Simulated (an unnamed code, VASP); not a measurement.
# Cross-check of InBi between VASP and the unnamed code

Aim: how closely do two programs agree when they are given the same cell, functional and k mesh? The cell is taken from a series of VASP runs on this material, whose earlier steps may have relaxed, scaled or displaced it; both programs get it as it stands.

Main program and level: unnamed code; plane waves, with VASP 6.6.1 beside it; single point at PBEsol and band structure at PBEsol, spin-orbit coupling.

### 1. The starting structure

The structure is tetragonal, space group P4/nmm (No. 129). The conventional cell has a = 4.904 Å, b = 4.904 Å, c = 4.847 Å, α = 90.00°, β = 90.00°, γ = 90.00°. Nearest to In lie 4 Bi at 3.11 Å and 4 In at 3.47 Å. Bi has 4 In at 3.11 Å nearest. Farther neighbours are not listed.

Coordinates:

```
In Bi
1.0
     4.90419    0.00000    0.00000
     0.00000    4.90419    0.00000
     0.00000    0.00000    4.84745
In Bi
2 2
Direct
  0.00000 0.00000 0.00000
  0.50000 0.50000 0.00000
  0.00000 0.50000 0.39467
  0.50000 0.00000 0.60533
```

### 2. VASP: single point, PBEsol

With cell and atoms fixed, the geometry can't cause a difference; cores, projectors, grids and the points listed under the comparison can.

Lines of VASP's logs that name or quote its potential files are left out.

File INCAR:

```
SYSTEM = InBi
PREC = Accurate
ENCUT = 400
EDIFF = 1E-06
NELM = 100
ISMEAR = -5
SIGMA = 0.2
LREAL = .FALSE.
ALGO = Normal
GGA = PS
NBANDS = 42
LORBIT = 11
LWAVE = .FALSE.
LCHARG = .FALSE.
KPAR = 4
NEDOS = 2001
```

File POSCAR:

```
InBi
1.0
    4.9041938348      0.0000000000      0.0000000000
    0.0000000000      4.9041938348      0.0000000000
    0.0000000000      0.0000000000      4.8474518399
In Bi
2 2
Direct
    0.0000000000      0.0000000000      0.0000000000
    0.5000000000      0.5000000000      0.0000000000
    0.0000000000      0.5000000000      0.3946734829
    0.5000000000      0.0000000000      0.6053265171
```

File KPOINTS:

```
Automatic mesh
0
Gamma
8 8 8
0 0 0
```

The projector-augmented-wave data sets are In_d and Bi_d (PBE family, release 64).

Run with:

```
> mpirun -np 4 vasp_std
```

Numbers of over 12 decimals in the logs are rounded to 6 here.

The log of the run:

```text
[banner, memory and clock lines left out]
running    4 mpi-ranks, on    1 nodes
 distrk:  each k-point on    1 cores,    4 groups
 distr:  one band on    1 cores,    1 groups

 POSCAR found type information on POSCAR InBi
 POSCAR found :  2 types and       4 ions
|                                                                             |
|               ----> ADVICE to this user running VASP <----                  |
|                                                                             |
|     You enforced a specific xc type in the INCAR file but a different       |
|     [... a line on the potential file left out ...]
|     I HOPE YOU KNOW WHAT YOU ARE DOING!                                     |
|                                                                             |

 LDA part: xc-table for (Slater+PW92), standard interpolation
 POSCAR, INCAR and KPOINTS ok, starting setup
 FFT: planning ... GRIDC
 FFT: planning ... GRID_SOFT
 FFT: planning ... GRID
 WAVECAR not read
 entering main loop
       N       E                     dE             d eps       ncg     rms          rms(c)
DAV:   1     0.584542067959E+03    0.58454E+03   -0.23328E+04  6340   0.148E+03
DAV:   2     0.570901417122E+02   -0.52745E+03   -0.51337E+03  6348   0.431E+02
DAV:   3    -0.112800801211E+02   -0.68370E+02   -0.67416E+02  7164   0.173E+02
DAV:   4    -0.145301511748E+02   -0.32501E+01   -0.32421E+01  7488   0.405E+01
DAV:   5    -0.147205070008E+02   -0.19036E+00   -0.19039E+00 10048   0.829E+00    0.339E+00
DAV:   6    -0.146372717959E+02    0.83235E-01   -0.15205E-01  8094   0.433E+00    0.176E+00
DAV:   7    -0.146187482701E+02    0.18524E-01   -0.60136E-02  8758   0.222E+00    0.373E-01
DAV:   8    -0.146181404186E+02    0.60785E-03   -0.78732E-03  8546   0.812E-01    0.121E-01
DAV:   9    -0.146180951827E+02    0.45236E-04   -0.45776E-04  9810   0.151E-01    0.355E-02
DAV:  10    -0.146180965464E+02   -0.13637E-05   -0.31388E-05  8412   0.459E-02    0.115E-02
DAV:  11    -0.146181032312E+02   -0.66848E-05   -0.27239E-06  6098   0.105E-02    0.214E-03
DAV:  12    -0.146181026716E+02    0.55962E-06   -0.60142E-07  3794   0.657E-03
   1 F= -.14618103E+02 E0= -.14618103E+02  d E =0.000000E+00
|                                                                             |
|           W    W    AA    RRRRR   N    N  II  N    N   GGGG   !!!           |
|           W    W   A  A   R    R  NN   N  II  NN   N  G    G  !!!           |
|           W    W  A    A  R    R  N N  N  II  N N  N  G       !!!           |
|           W WW W  AAAAAA  RRRRR   N  N N  II  N  N N  G  GGG   !            |
|           WW  WW  A    A  R   R   N   NN  II  N   NN  G    G                |
|           W    W  A    A  R    R  N    N  II  N    N   GGGG   !!!           |
|                                                                             |
|     Tetrahedron method does not include variations of the Fermi             |
|     occupations, so forces and stress will be inaccurate. We suggest        |
|     using a different smearing scheme ISMEAR = 1 or 2 for metals in         |
|     relaxations.                                                            |
|                                                                             |
```

Hardware: 4 MPI ranks of AMD EPYC 9R45 (Zen 5), shared host.

OUTCAR, selected parts (step 2):

```text
ion  position               nearest neighbor table
   1  0.000  0.000  0.000-   3 3.11   3 3.11   4 3.11   4 3.11   2 3.47   2 3.47   2 3.47   2 3.47
                             4 3.82   4 3.82   3 3.82   3 3.82
   2  0.500  0.500  0.000-   3 3.11   3 3.11   4 3.11   4 3.11   1 3.47   1 3.47   1 3.47   1 3.47
                             4 3.82   4 3.82   3 3.82   3 3.82
   3  0.000  0.500  0.395-   1 3.11   2 3.11   1 3.11   2 3.11   4 3.62   4 3.62   4 3.62   4 3.62
                             2 3.82   1 3.82   2 3.82   1 3.82
   4  0.500  0.000  0.605-   1 3.11   2 3.11   2 3.11   1 3.11   3 3.62   3 3.62   3 3.62   3 3.62
                             1 3.82   2 3.82   1 3.82   2 3.82

  LATTYP: Found a simple tetragonal cell.
 ALAT       =     4.9041938348
 C/A-ratio  =     0.9884299037

 Subroutine GETGRP returns: Found 16 space group operations
 (whereof  8 operations were pure point group operations)

The static configuration has the point symmetry D_2d.
 The point group associated with its full space group is D_4h.

 Found     75 irreducible k-points:

   k-points           NKPTS =     75   k-points in BZ     NKDIM =     75   number of bands    NBANDS=     42

   dimension x,y,z NGX =    32 NGY =   32 NGZ =   32
   dimension x,y,z NGXF=    64 NGYF=   64 NGZF=   64

   ENCUT  =  400.0 eV  29.40 Ry    5.42 a.u.   8.00  8.00  7.90*2*pi/ulx,y,z

   NELECT =      56.0000    total number of electrons

 k-points in reciprocal lattice and weights: Automatic mesh
   0.00000000  0.00000000  0.00000000       0.002
   0.12500000  0.00000000  0.00000000       0.008
   0.25000000  0.00000000  0.00000000       0.008
   0.37500000  0.00000000  0.00000000       0.008
   0.50000000  0.00000000  0.00000000       0.004
   0.12500000  0.12500000  0.00000000       0.008
   0.25000000  0.12500000  0.00000000       0.016
   0.37500000  0.12500000  0.00000000       0.016
   0.50000000  0.12500000  0.00000000       0.008
[...]
0.50000000  0.37500000  0.50000000       0.008
   0.50000000  0.50000000  0.50000000       0.002

 average (electrostatic) potential at core
       1 -93.7677       2 -93.7677       3-103.2853       4-103.2853

 E-fermi :   7.1862

 k-point     1 :       0.0000    0.0000    0.0000
  band No.  band energies     occupation
    ...
     23       2.5688      2.00000
     24       3.7632      2.00000
     25       3.7632      2.00000
     26       4.5177      2.00000
     27       4.9751      2.00000
     28       7.9440     -0.24592
     29       8.3498      0.00000
     30       8.3498      0.00000
     31      10.3294      0.00000
     32      10.3294      0.00000
    ...

 k-point     2 :       0.1250    0.0000    0.0000
  band No.  band energies     occupation
    ...
     24       3.1074      2.00000
     25       3.8778      2.00000
     26       4.9357      2.00000
     27       5.6052      2.00000
     28       7.0963      1.77251
     29       8.0185      0.00000
     30       9.0219      0.00000
     31       9.5905      0.00000
     32      10.4324      0.00000
     33      10.4912      0.00000
    ...

 k-point     3 :       0.2500    0.0000    0.0000
  band No.  band energies     occupation
    ...
     24       2.6326      2.00000
     25       4.2159      2.00000
     26       5.0506      2.00000
     27       6.1702      2.00000
     28       7.1266      2.00000
     29       7.2426      0.00000
     30       8.7837      0.00000
     31       9.4561      0.00000
     32       9.9879      0.00000
     33      10.7352      0.00000
    ...

  Total       -0.0238723     -0.0238723      0.4447309      0.0000000      0.0000000      0.0000000
  in kB       -0.3280616     -0.3280616      6.1116597      0.0000000      0.0000000      0.0000000
  external PRESSURE =       1.8185121 kB  Pullay stress =       0.0000000 kB

  energy-cutoff  :      400.00
  volume of cell :      116.59
      direct lattice vectors                 reciprocal lattice vectors
     4.904193835  0.000000000  0.000000000     0.203907112  0.000000000  0.000000000
     0.000000000  4.904193835  0.000000000     0.000000000  0.203907112  0.000000000
     0.000000000  0.000000000  4.847451840     0.000000000  0.000000000  0.206293953

 POSITION                                       TOTAL-FORCE (eV/Angst)
 -----------------------------------------------------------------------------------
      0.00000      0.00000      0.00000        -0.000000     -0.000000      0.000000
      2.45210      2.45210      0.00000        -0.000000      0.000000      0.000000
      0.00000      2.45210      1.91316        -0.000000      0.000000      0.063072
      2.45210      0.00000      2.93429         0.000000      0.000000     -0.063072
 -----------------------------------------------------------------------------------
    total drift:                                0.000000     -0.000000      0.000000

  FREE ENERGIE OF THE ION-ELECTRON SYSTEM (eV)
  ---------------------------------------------------
  free  energy   TOTEN  =       -14.6181026716 eV

  energy  without entropy=      -14.6181026716  energy(sigma->0) =      -14.61810267

 total charge
# of ion       s       p       d       tot
------------------------------------------
    1        0.977   0.518   9.856  11.351
    2        0.977   0.518   9.856  11.351
    3        1.532   1.349   9.914  12.795
    4        1.532   1.349   9.914  12.795
--------------------------------------------------
tot          5.018   3.733  39.540  48.292

[... 3 further parts left out ...]
```

The PAW data sets were made with PBE, which is usual practice but a small mismatch for other functionals. With tetrahedra the forces and stress of a metal are not exact derivatives of the energy.

### 3. The unnamed code: single point, PBEsol

The unnamed code runs on its default PAW (the set named soft_2) files.

The same cell, functional, mesh and smearing now go to the unnamed code, which takes its cutoff from its data sets.

File input.yaml:

```yaml
crystal:
  lattice:
    - [4.9041938348, 0.0, 0.0]
    - [0.0, 4.9041938348, 0.0]
    - [0.0, 0.0, 4.8474518399]
  atoms:
    - { symbol: In, position: [0.0, 0.0, 0.0] }
    - { symbol: In, position: [0.5, 0.5, 0.0] }
    - { symbol: Bi, position: [0.0, 0.5, 0.3946734829] }
    - { symbol: Bi, position: [0.5, 0.0, 0.6053265171] }
hamiltonian:
  xc: pbesol
  pseudopotentials: { kind: paw }
kpoints:
  mp_grid: { grid: [8, 8, 8] }
scf:
  occupations: { method: tetrahedron }
output:
  forces: true
  stress: true
```

Run with:

```
> dft run input.yaml --threads 2 --pin off --max-ram 4608MiB --backend cpu --events-out ev --progress --plain --runs-dir out
```

The log of the run:

```text
Warning: output.forces, output.stress, relax.cell or npt_langevin: where a Kohn–Sham band that disperses or a degenerate level is filled in part under the method tetrahedron, the forces or the stress that this run publishes need not agree with its energy (scf.occupations.method in the input reference, under Limitations); prefer a smearing scheme for the forces or the stress
Engine: dft, aarch64-unknown-linux-gnu
Pseudopotentials: kind: paw
Pseudopotential: In, paw, valence charge 13, recommended cutoff 420 eV (normal), In.paw
Pseudopotential: Bi, paw, valence charge 15, recommended cutoff 420 eV (normal), Bi.paw
Functional definition: PBEsol
  exchange = pbesol_x
  correlation = pbesol_c
Crystal: 4 atoms, lattice volume = 116.587 Å³
Basis set: ecut = 420 eV, 2293 PW (Γ), exchange–correlation on 72×72×72 points (8 copies of the dense FFT grid, shifted against one another)
Bands: 34, of which v1, the nominal top of the filled ones, is band 28 counted from 1 (27 counted from 0)
Symmetry: 16 space group operations
Space group: P4/nmm (ITA 129), of the structure as read, at distance tolerance 4.9e-5 Å
k-points: 75 of 512
Non-local potential: In, projectors of the file, l = 0: 2, l = 1: 2, l = 2: 2, l = 3: 2
Non-local potential: Bi, projectors of the file, l = 0: 2, l = 1: 2, l = 2: 2, l = 3: 2
PAW form: soft (Blöchl's): semilocal exchange-correlation on the pseudo side does not see the compensation charge
PAW frozen core: In, regenerated for the run's functional, and the local potential with it (the file was generated under x = pbe(κ = 0.804, μ = 0.219515), c = pbe(β = 0.066725))
PAW frozen core: Bi, regenerated for the run's functional, and the local potential with it (the file was generated under x = pbe(κ = 0.804, μ = 0.219515), c = pbe(β = 0.066725))
PAW one-centre angular grid: In, 590 points (default); XC on 64 Gauss nodes
PAW one-centre angular grid: Bi, 590 points (default); XC on 64 Gauss nodes
Initial density: superposition of atomic densities (neutral atoms: chi_scale 0, normalization atom), corrected by the library's trained network
Initial wavefunctions: pseudopotential atomic-orbital guess
Functional: x = pbesol(κ = 0.804, μ = 0.123457), c = pbesol(β = 0.046)
SCF iter   1: F=—  HF=-35534.867222 eV  |F-HF|=—  |Δ(HF+E_count)|=         —  Δρ=2.47e-3  dr2=6.85e-3  ethr=1.77e-3  ⟨swp⟩=7.6  Hψ=12030  notcnv=0
preconditioner: auto → Kerker (q_TF=auto, 2.414 Å⁻¹)  [metal: no gap  n_scr=26 (ndim 8)  ℏωp=25.7 eV  f_vac=0.000]
SCF iter   2: F=—  HF=-35534.863998 eV  |F-HF|=—  |Δ(HF+E_count)|=   3.22e-3  Δρ=1.09e-3  dr2=1.52e-3  ethr=1.22e-5  ⟨swp⟩=2.6  Hψ=4952  notcnv=0  defer=97
SCF iter   3: F=—  HF=-35534.863577 eV  |F-HF|=—  |Δ(HF+E_count)|=   4.22e-4  Δρ=2.42e-4  dr2=1.28e-4  ethr=2.71e-6  ⟨swp⟩=2.5  Hψ=4242  notcnv=0  defer=97
SCF iter   4: F=—  HF=-35534.863529 eV  |F-HF|=—  |Δ(HF+E_count)|=   4.74e-5  Δρ=8.08e-5  dr2=1.43e-5  ethr=2.28e-7  ⟨swp⟩=2.4  Hψ=3266  notcnv=0  defer=97
SCF iter   5: F=—  HF=-35534.863518 eV  |F-HF|=—  |Δ(HF+E_count)|=   1.13e-5  Δρ=2.27e-5  dr2=6.80e-7  ethr=2.55e-8  ⟨swp⟩=2.8  Hψ=3761  notcnv=0  defer=97
SCF iter   6: F=-35534.863516 eV  HF=-35534.863516 eV  |F-HF|=8.39e-9  |Δ(HF+E_count)|=   1.36e-6  Δρ=5.16e-6  dr2=5.35e-8  ethr=1.79e-10  ⟨swp⟩=7.0  Hψ=11090  notcnv=0
SCF 1 converged in 6 iterations: F = -35534.863516 eV  dr2 = 5.35e-8
  greatest PAW one-centre occupation: 0.987 electrons in one spin orbital (limit 2), on the Bi atom at site 3 (counted from 0), in its partial waves of l = 2
SCF converged after 6 iterations
Stability not checked: this state was not tested for a lower state beside it, because cold or Methfessel-Paxton smearing, or corrected tetrahedra, fill the levels in a way that the test cannot read (fill_not_monotonic; see scf.lower_state_search)
Free energy (F): -35534.863516 eV
Harris-Foulkes:  -35534.863516 eV  (|F-HF|=8.39e-9)
Internal energy: -35534.863276 eV  (E = F + TS)
E sigma→0 (E₀):  -35534.863516 eV
Entropy (-TS):   -0.000240 eV (-0.060 meV/atom)
Fermi energy:    10.456269 eV
--- Per-component energies (eV) ---
  E_band       = -231.962021
  E_kinetic    = 1090.083431
  E_local      = -5103.140478  (includes V_loc(G=0)·N_el)
  E_nonlocal   = 1858.001896
  E_hartree    = 1792.698172
  E_xc         = -729.050330
  E_vxc        = -489.739278  (∫ρ·V_xc dr)
  E_paw        = -29182.434450  (= ΣΔE_a)
  E_vpaw       = -1172.566591  (= ΣTr[D̂ρ^β])
  E_aug_tail   = -0.000876  (compensation charges beyond the density's cutoff)
  E_ewald      = -5261.671952
  E_core_change = 0.651309  (= ΣΔE_core)
  E_smearing   = -0.000240  (= −TS)
  E_closure    = -0.000000  (closes the sum)
  Σ components = -35534.863516   (vs F -35534.863516, Δ=0.00e0)
--- Forces (eV/Å), atoms counted from 1 ---
  atom   1  In     0.00000000     0.00000000    -0.00000000
  atom   2  In     0.00000000     0.00000000     0.00000000
  atom   3  Bi     0.00000000     0.00000000     0.06546196
  atom   4  Bi     0.00000000     0.00000000    -0.06546196
  max |Σ_I F_I| component: 0.00e0 eV/Å
--- Stress (GPa, compression-positive) ---
        0.038515       0.000000       0.000000
        0.000000       0.038515       0.000000
        0.000000       0.000000       0.693462
  P = ⅓ Tr σ = 0.2568 GPa (2.568 kbar)
--- Band table (eV; the first three rows and the last of 75) ---
  k-point 0: bands = [... 24 lower, 7.0326, 7.7863, 8.2421, 11.2240, 11.6212, 11.6212, 13.5978, 13.5978, ... 2 higher]
  k-point 1: bands = [... 24 lower, 7.1503, 7.8423, 8.9328, 10.8962, 11.4061, 11.4061, 13.3722, 13.4368, ... 2 higher]
  k-point 2: bands = [... 24 lower, 7.4952, 7.9940, 9.8743, 10.7300, 10.7300, 10.7483, 12.4292, 13.4604, ... 2 higher]
  k-point 74: bands = [... 24 lower, 6.1749, 6.1749, 6.6645, 6.6645, 14.8479, 14.8479, 16.2637, 16.2637, ... 2 higher]
```

Wall time 8.3 s (2 threads of Arm Neoverse V1, shared host); peak memory 0.51 GiB; 16 s of CPU time.

The run ends at a pressure of 0.26 GPa, with forces up to 0.065 eV/Å.

### 4. Comparison

Known differences besides the potentials themselves: the cutoff is 420 eV in the unnamed code and 400 eV in VASP; the unnamed code makes its cores anew for this functional, VASP keeps those of its PBE data sets; VASP leaves aspherical gradient terms in its spheres out (LASPH is not set), the unnamed code keeps them. Total energies have different zeros and are not compared.

The two programs side by side:

| quantity | unnamed code | VASP | difference |
| --- | --- | --- | --- |
| pressure (GPa) | 0.26 | 0.18 | +0.07 |

Forces (eV/Å; atoms numbered as in POSCAR):

| atom | unnamed code x, y, z | VASP x, y, z |
| --- | --- | --- |
| In1 | 0.000, 0.000, 0.000 | 0.000, 0.000, 0.000 |
| In2 | 0.000, 0.000, 0.000 | 0.000, 0.000, 0.000 |
| Bi3 | 0.000, 0.000, 0.065 | 0.000, 0.000, 0.063 |
| Bi4 | 0.000, 0.000, -0.065 | 0.000, 0.000, -0.063 |

The forces differ by 1.0 meV/Å r.m.s., which is 3.8 % of the r.m.s. force of 0.03 eV/Å (both taken over all components). The unnamed code's pressure holds a Pulay correction of 0.03 GPa; VASP's holds none.

(Continued in part 2 of 2.)

[Lines on the potential files, build, host, timing and source positions are cut from VASP's logs without a mark.]

[Logs are printed without paths, hosts, clocks, repeated set-up lines and the standing remarks that a program may print on its own settings, such as how far it seeks lower states.]

[Hosts, paths, dates, database ids (printed as entryN), source tags and the programs' standing remarks are cut or masked in the printed files.]
